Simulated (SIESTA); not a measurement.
Band structure of Zr3B (P1, 4 atoms in the cell).

```
Zr3B
1.0
    0.00000     3.76763     3.76763
    3.76763     0.00000     3.76763
    3.76763     3.76763     0.00000
B Zr
1 3
Cartesian
  0.00012  -0.02356   0.02397
  3.78015   3.77236   3.78374
  1.86421   1.88532   1.86819
  5.65840   5.66876   5.62697
```

Computed with SIESTA with GGA PBEsol with spin-orbit coupling, numerical atomic orbitals DZP, PseudoDojo PBEsol fully relativistic norm-conserving potentials (rewritten from UPF to PSML).

Settings: XC.functional = GGA; XC.authors = PBEsol; potentials = PseudoDojo PBEsol fully relativistic; PAO.BasisSize = DZP; PAO.EnergyShift = 0.01 Ry; MeshCutoff = 350 Ry; kgrid.MonkhorstPack = 4 4 4; OccupationFunction = FD; ElectronicTemperature = 1160.45 K; Spin = spin-orbit; DM.InitSpin = [1 0.00 0.00 0.00, 2 0.00 0.00 0.00, 3 0.00 0.00 0.00, 4 0.00 0.00 0.00]; MaxSCFIterations = 150; SCF.Mixer.Method = Pulay; SCF.Mixer.Weight = 0.2.

The starting cell was generated: these elements placed on a structure prototype, without a prior relaxation; it need not be a known phase or ordering of this composition. Its atoms were displaced at random from the sites of space group no. 225. Values carry the incompleteness of an atom-centred basis.

Levels in eV from the Fermi level, bands 35 to 40:
```json
[
 {"point": "Γ", "35": "-1.29", "36": "-1.29", "37": "-0.73", "38": "-0.73", "39": "0.05", "40": "0.05"},
 {"point": "X", "35": "-0.52", "36": "-0.52", "37": "-0.19", "38": "-0.19", "39": "-0.15", "40": "-0.15"},
 {"point": "W", "35": "-0.25", "36": "-0.25", "37": "-0.24", "38": "-0.24", "39": "-0.02", "40": "-0.02"},
 {"point": "K", "35": "-0.41", "36": "-0.41", "37": "-0.17", "38": "-0.17", "39": "0.08", "40": "0.09"},
 {"point": "L", "35": "-0.36", "36": "-0.36", "37": "-0.34", "38": "-0.34", "39": "0.17", "40": "0.17"},
 {"point": "U", "35": "-0.41", "36": "-0.41", "37": "-0.17", "38": "-0.17", "39": "0.08", "40": "0.08"}
]
```

Bands cross the Fermi level along this path, so the cell is metallic at this level.

Higher empty bands are left out: an atom-centred basis made for the valence describes them poorly.

The net moment of the cell came out as 0.00 μB.
